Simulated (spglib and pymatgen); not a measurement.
**Ce₂Co₁₂P₇: a form to analyse**

```
Ce2Co12P7
1.0
    9.01966     0.00000     0.00000
   -4.50983     7.81125     0.00000
    0.00000     0.00000     3.63283
Ce Co P
2 12 7
Cartesian
  4.50983   2.60375   0.00000
  0.00000   0.00000   1.81641
  2.27160   0.30490   0.00000
  3.63808   5.69154   0.00000
  7.61981   1.81481   0.00000
 -1.92074   4.27614   0.00000
  0.15379   7.33659   0.00000
  1.76695   4.00978   0.00000
  5.33964   4.79715   1.81641
  5.99447   0.78842   1.81641
  2.19539   2.22569   1.81641
 -1.44991   6.17584   1.81641
  1.56356   5.97899   1.81641
 -0.11365   3.46768   1.81641
 -3.15147   6.05633   0.00000
  2.31084   7.51234   0.00000
  0.84063   2.05384   0.00000
  6.75302   2.93807   1.81641
  3.67777   0.49393   1.81641
  3.09870   4.37925   1.81641
  0.00000   5.20750   0.00000
```

Question: Compute the reciprocal basis b1, b2, b3 (a_i·b_j = 2π δ_ij).

Answer: rows in 1/Å:
```
0.6966  0.4022  0.0000
0.0000  0.8044  0.0000
0.0000  0.0000  1.7296
```

Zone volume 0.9691 Å⁻³.

Question: How many irreducible k-points remain of a Γ-centred 4×4×6 mesh, with time reversal?

Answer: 16 of 96.

Coordinates from mp-1191328 of the Materials Project (computed, not measured). Analysis: spglib and pymatgen, 0.01 Å.
